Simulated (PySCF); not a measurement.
Gas-phase reaction: 3 AlCH3 + C3H4 (propyne) + 4 NH3 = 3 Al(CH3)2NH2 + NH

Computed with PySCF and rigid-rotor harmonic-oscillator thermochemistry at 1 bar. † marks an energy on the PBE0/def2-TZVP geometry and frequencies; other levels use their own. CCSD(T) freezes the core. Open shells (unrestricted): NH (multiplicity 3); the rest are closed-shell singlets. Methyl groups turn as free rotors in Al(CH3)2NH2. AlCH3, Al(CH3)2NH2: computed as isolated molecules; such fragments, hydroxides, amides, oligomers or adducts are transient or little studied in the gas. CCSD(T) isn't extrapolated to the basis-set limit. The harmonic model lacks anharmonicity and excited electronic states, which grow with temperature; levels with a mode under 35 cm⁻¹ are left out.

```csv
level,"ΔE electronic, kJ","ΔH°(298 K), kJ","ΔS°(298 K), J/K","ΔG°(1000 K), kJ"
CCSD(T)/def2-SVP†,-577,-584,-522,-79
M06-2X/def2-TZVP†,-616,-624,-522,-119
PBE/def2-SVP,-602,-606,-521,-104
PBE0/def2-TZVP,-611,-618,-522,-113
LDA/def2-TZVP†,-612,-619,-522,-114
ωB97M-V/def2-TZVP†,-600,-607,-522,-102
```
ΔH° is lowest at M06-2X/def2-TZVP† and highest at CCSD(T)/def2-SVP†. No reference value is set beside these.
